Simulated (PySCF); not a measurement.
Gas-phase reaction: 2 Al + 3 CH₂ + 3 H₂ + CF₂ → 2 Al(CH₃)₂F

Method: PySCF energies plus ideal-gas RRHO corrections (1 bar). † marks an energy on the PBE0/def2-TZVP geometry and frequencies; other levels use their own. 6-31G* has spherical d functions here. Open shells (unrestricted): Al (multiplicity 2), CH₂ (multiplicity 3); the rest are closed-shell singlets. Spin-orbit splitting is ignored; it lowers the true energy and changes the entropy of Al. B3LYP is the form with VWN-RPA correlation. Al(CH₃)₂F: computed as isolated molecules; such fragments, hydroxides, amides, oligomers or adducts are transient or little studied in the gas.

| level | ΔH°(298 K), kJ |
|---|---|
| B3LYP/6-31G* | (withheld) |
| B3LYP/def2-TZVP† | (withheld) |
| HF/6-31G* | -1985 |
| PBE/def2-TZVP† | (withheld) |
| PBE0/def2-QZVP† | (withheld) |
| LDA/def2-TZVP† | -2834 |
| ωB97M-V/def2-TZVP† | -2562 |
| ωB97X-V/def2-TZVP† | -2596 |

Complete the blanks.


- B3LYP/6-31G*, ΔH°(298 K), kJ: -2466
- B3LYP/def2-TZVP†, ΔH°(298 K), kJ: -2476
- PBE/def2-TZVP†, ΔH°(298 K), kJ: -2515
- PBE0/def2-QZVP†, ΔH°(298 K), kJ: -2536
